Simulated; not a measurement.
Reaction (SMILES): [CH2][SiH2]O[SiH3] -> [CH2-][SiH2]O[SiH3] (an electron is taken up)
Geometries: B3LYP-D3(BJ)/def2-TZVP minima from the program, one conformer each, not searched for the lowest.
Geometry of the first species:
SMILES: [CH2][SiH2]O[SiH3]
```xyz
11

C     -2.5327     0.0873     0.0421
Si    -0.9303    -0.6622    -0.4363
O      0.2861     0.2577     0.1635
Si     1.8929     0.5048     0.3415
H     -3.4851    -0.3449    -0.2458
H     -2.6005     0.9935     0.6331
H     -0.8078    -0.7429    -1.9151
H     -0.8155    -2.0445     0.0970
H      2.5396     0.6522    -0.9837
H      2.5118    -0.6375     1.0545
H      2.0888     1.7420     1.1270
```
Charge 0, spin multiplicity 2.

Quantity: adiabatic electron affinity (electronic energy difference), positive where the reaction releases energy, in eV. Correlated levels leave the core frozen unless marked. Open shells are spin-unrestricted. No spin-orbit coupling. No relativistic terms. Anions need diffuse functions: aug- sets have them; def2-D sets add few; the other sets have none. CBS(X,Y): correlation extrapolated as X^-3; Hartree-Fock from the larger set. The bracket is a focal-point correction in the basis named.

```tsv
level	program	adiabatic electron affinity (eV)	minus last row
HF/cc-pV(Q+d)Z	unnamed code	-0.24	-1.82
PBE/def2-TZVPD	unnamed code	1.63	0.05
BLYP/def2-TZVPD	unnamed code	1.44	-0.14
B3LYP/def2-TZVPD	unnamed code	1.45	-0.13
PBE0-D3(BJ)/def2-TZVPD	unnamed code + dftd3	1.44	-0.14
PBE0-D4/def2-TZVPD	unnamed code + dftd4	1.48	-0.10
HSE06-D3(BJ)/def2-TZVPD	unnamed code + dftd3	1.43	-0.15
MP2/6-31G	unnamed code	0.36	-1.22
MP2/aug-cc-pV(T+d)Z	unnamed code	1.60	0.02
MP2/cc-pV(Q+d)Z	unnamed code	1.55	-0.03
RI-MP2/cc-pV(Q+d)Z	unnamed code	1.55	-0.03
SCS-MP2/STO-3G	unnamed code	-5.06	-6.64
SCS-MP2/cc-pV(T+d)Z	unnamed code	1.25	-0.33
CCSD/6-31G	unnamed code	0.23	-1.35
RI-MP2/CBS(aug-cc-pV(T+d)Z,aug-cc-pV(Q+d)Z)+[CCSD(T)-MP2]/aug-cc-pV(T+d)Z	unnamed code	1.58	0.00
```
